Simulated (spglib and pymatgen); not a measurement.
```cif
data_CuNdSi
_chemical_formula_sum 'Nd1 Si1 Cu1'
_space_group_name_H-M_alt 'P-6m2'
_space_group_IT_number 187
_space_group_name_Hall 'P -6 2'
_cell_length_a 4.12592
_cell_length_b 4.12592
_cell_length_c 4.13622
_cell_angle_alpha 90.000
_cell_angle_beta 90.000
_cell_angle_gamma 120.000
loop_
_atom_site_label
_atom_site_type_symbol
_atom_site_symmetry_multiplicity
_atom_site_Wyckoff_symbol
_atom_site_fract_x
_atom_site_fract_y
_atom_site_fract_z
_atom_site_occupancy
Nd1 Nd 1 e 0.66667 0.33333 0.00000 1
Si1 Si 1 d 0.33333 0.66667 0.50000 1
Cu1 Cu 1 b 0.00000 0.00000 0.50000 1
```

### Question
Describe the stacking of atomic layers parallel to (101) and the surface mesh of an ideal cut.

### Answer
Surface mesh 4.126 Å × 5.842 Å, angle 110.7°, area 22.55 Å². The stacking repeats (up to a lateral shift) every 2.704 Å. Layers (atoms within 0.1 Å grouped), per mesh:

```csv
layer,height (Å),atoms,gap to next (Å)
1,0.00,Cu,0.45
2,0.45,Nd,0.45
3,0.90,Si,1.80
```

The structure is the DFT-relaxed one (GGA, GGA+U or r2SCAN) of Materials Project entry mp-1220165. By spglib and pymatgen, symprec 0.01 Å.
